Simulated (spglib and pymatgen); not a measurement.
**Na₄H₆Ru: a form to analyse**

A powder of Na4H6Ru is trigonal.

Simulated powder pattern, Cu Kα, λ = 1.54184 Å (kinematic, ideal powder, no thermal factors, no anomalous dispersion; the 18 strongest lines at most, above 1 %, up to 2θ = 90°):

```json
[
 {"2θ (°)": "19.37", "I/Imax (%)": "98"},
 {"2θ (°)": "19.61", "I/Imax (%)": "100"},
 {"2θ (°)": "27.70", "I/Imax (%)": "12"},
 {"2θ (°)": "30.89", "I/Imax (%)": "20"},
 {"2θ (°)": "33.73", "I/Imax (%)": "33"},
 {"2θ (°)": "34.16", "I/Imax (%)": "31"},
 {"2θ (°)": "34.31", "I/Imax (%)": "80"},
 {"2θ (°)": "39.32", "I/Imax (%)": "42"},
 {"2θ (°)": "39.82", "I/Imax (%)": "18"},
 {"2θ (°)": "44.30", "I/Imax (%)": "41"},
 {"2θ (°)": "44.65", "I/Imax (%)": "28"},
 {"2θ (°)": "52.65", "I/Imax (%)": "18"},
 {"2θ (°)": "53.15", "I/Imax (%)": "14"},
 {"2θ (°)": "53.56", "I/Imax (%)": "15"},
 {"2θ (°)": "61.07", "I/Imax (%)": "24"},
 {"2θ (°)": "61.44", "I/Imax (%)": "9.4"},
 {"2θ (°)": "68.43", "I/Imax (%)": "11"},
 {"2θ (°)": "75.00", "I/Imax (%)": "9.8"}
]
```

Problem. What lattice and cell parameters give these lines?

Solution. Centring R, a = 9.054 Å, b = 9.054 Å, c = 11.297 Å, α = 90.00°, β = 90.00°, γ = 120.00°. Lines: 19.37° (0 1 -1 2), 19.61° (1 1 -2 0), 27.70° (2 0 -2 2), 30.89° (1 1 -2 3), 33.73° (1 0 -1 4), 34.16° (1 2 -3 2), 34.31° (3 0 -3 0), 39.32° (0 2 -2 4), 39.82° (2 2 -4 0), 44.30° (2 1 -3 4), 44.65° (3 1 -4 2), 52.65° (1 1 -2 6), 53.15° (1 3 -4 4), 53.56° (4 1 -5 0), 61.07° (3 2 -5 4), 61.44° (3 3 -6 0), 68.43° (0 5 -5 4), 75.00° (1 4 -5 6)+(4 1 -5 6). The structure behind the pattern has space group R-3c, hexagonal axes (No. 167); the lines alone need not fix it.

The structure is the DFT-relaxed one (GGA, GGA+U or r2SCAN) of Materials Project entry mp-643001. By spglib and pymatgen, symprec 0.01 Å.
